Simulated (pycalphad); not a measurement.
**Effect of Zn content in Al-Zn-Sn**

All values are pycalphad results on the COST 507 light-alloy database (1999) (1 atm), not direct measurements. The database dates from 1999; later assessments differ in places, in temperatures and in the compounds included. Amounts are mole fractions of atoms.

| alloy | liquidus (K) | first solid | solidus (K) | phases at 460 K |
|---|---|---|---|---|
| Al-1.191Zn-3.815Sn (wt.%) | 926 | fcc | 499 | fcc 0.99, bct (Sn) 0.01 |
| Al-2.365Zn-3.789Sn (wt.%) | ? | fcc | ? | fcc 0.99, bct (Sn) 0.01 |
| Al-3.523Zn-3.763Sn (wt.%) | 922 | fcc | 492 | fcc 0.99, bct (Sn) 0.01 |
| Al-4.665Zn-3.737Sn (wt.%) | 920 | fcc | 489 | fcc 0.99, bct (Sn) 0.01 |

Question: Complete the blanks.

Answer: 
- Al-2.365Zn-3.789Sn (wt.%), liquidus (K): 924
- Al-2.365Zn-3.789Sn (wt.%), solidus (K): 495
